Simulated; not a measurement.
Input (RI-MP2/aug-cc-pVQZ):
A basis named .json is the Basis Set Exchange file of that set.

Input for the program:
```yaml
crystal:
  periodic: [false, false, false]
  atoms:
    - {symbol: Br, position_ang: [1.98492860, -0.83374852, 0.81234261]}
    - {symbol: Ge, position_ang: [0.00000000, -0.00000000, -0.00000000]}
    - {symbol: Br, position_ang: [-1.09755143, -1.64390063, -1.17811301]}
    - {symbol: Br, position_ang: [-1.31595339, 0.69428210, 1.75533978]}
    - {symbol: Br, position_ang: [0.42857621, 1.78336705, -1.38956938]}
basis:
  gaussian:
    orbitals: aug-cc-pVQZ
    fitting: {mean_field: def2-universal-jkfit, correlation: aug-cc-pVQZ-RIFIT.json}
total_charge: 1
magnetization: {spin_polarized: true, initial_magnetization: 1}
correlation: {method: mp2, electrons: outside_noble_gas}
```

End of the output:

```
mean field evaluation 16: about -336470.6284 eV, gradient 6.7e-3 eV
mean field evaluation 32: about -336470.8725 eV, gradient 2.4e0 eV
mean field evaluation 64: about -336469.8545 eV, gradient 1.4e-1 eV
mean field evaluation 96: about -336470.9553 eV, gradient 4.3e-3 eV
mean field evaluation 128: about -336470.9554 eV, gradient 3.2e-3 eV
mean field evaluation 160: about -336470.9547 eV, gradient 3.1e-1 eV
mean field evaluation 192: about -336470.8175 eV, gradient 1.6e0 eV
mean field evaluation 224: about -336470.9552 eV, gradient 5.9e-2 eV
mean field evaluation 256: about -336470.9554 eV, gradient 5.2e-3 eV
mean field -336470.95537470 eV, -12365.0795418154 hartree, gradient 1.8e-9 eV, S^2 0.761410; 27 other end points of the search recorded, 0 dependent functions left out
70 core orbitals not correlated
1310 factors; their error is unknown
reference -336470.95537470 eV, -12365.0795418154 hartree; 16, 15 occupied and 379, 380 virtual orbitals, 1310 factors
second order -21.59394971 eV of doubles, -0.00000000 eV of singles
Total energy: -336492.54932442 eV, -12365.8731048305 hartree
```

This state (charge 1, doublet) is run at the relaxed geometry of the species with charge 0 and multiplicity 1.
